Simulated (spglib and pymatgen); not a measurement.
# Ho$_{2}$Be$_{2}$SiO$_{7}$ in P-42₁m

Space group P-42₁m (No. 113); a = b = 7.3135 Å, c = 4.7778 Å, α = β = γ = 90.00°

| atom | site | symmetry | x | y | z |
|---|---|---|---|---|---|
| Ho | 4e | ..m | 0.1586 | 0.3414 | 0.4916 |
| Be | 4e | ..m | 0.3631 | 0.1369 | 0.0410 |
| Si | 2a | -4.. | 0.0000 | 0.0000 | 0.0000 |
| O | 4e | ..m | 0.1414 | 0.6414 | 0.2918 |
| O | 2c | 2.mm | 0.5000 | 0.0000 | 0.1837 |
| O | 8f | 1 | 0.1625 | 0.0825 | 0.2010 |

Task: List all atoms of the conventional cell.

Result: 24 atoms, in fractional coordinates:

| atom | x | y | z |
|---|---|---|---|
| Ho | 0.1586 | 0.3414 | 0.4916 |
| Ho | 0.3414 | 0.8414 | 0.5084 |
| Ho | 0.6586 | 0.1586 | 0.5084 |
| Ho | 0.8414 | 0.6586 | 0.4916 |
| Be | 0.1369 | 0.6369 | 0.9590 |
| Be | 0.3631 | 0.1369 | 0.0410 |
| Be | 0.6369 | 0.8631 | 0.0410 |
| Be | 0.8631 | 0.3631 | 0.9590 |
| Si | 0.0000 | 0.0000 | 0.0000 |
| Si | 0.5000 | 0.5000 | 0.0000 |
| O | 0.1414 | 0.6414 | 0.2918 |
| O | 0.3586 | 0.1414 | 0.7082 |
| O | 0.6414 | 0.8586 | 0.7082 |
| O | 0.8586 | 0.3586 | 0.2918 |
| O | 0.0000 | 0.5000 | 0.8163 |
| O | 0.5000 | 0.0000 | 0.1837 |
| O | 0.0825 | 0.8375 | 0.7990 |
| O | 0.1625 | 0.0825 | 0.2010 |
| O | 0.3375 | 0.5825 | 0.7990 |
| O | 0.4175 | 0.3375 | 0.2010 |
| O | 0.5825 | 0.6625 | 0.2010 |
| O | 0.6625 | 0.4175 | 0.7990 |
| O | 0.8375 | 0.9175 | 0.2010 |
| O | 0.9175 | 0.1625 | 0.7990 |

Structure: Materials Project mp-7013, relaxed with DFT. By spglib and pymatgen, symprec 0.01 Å.
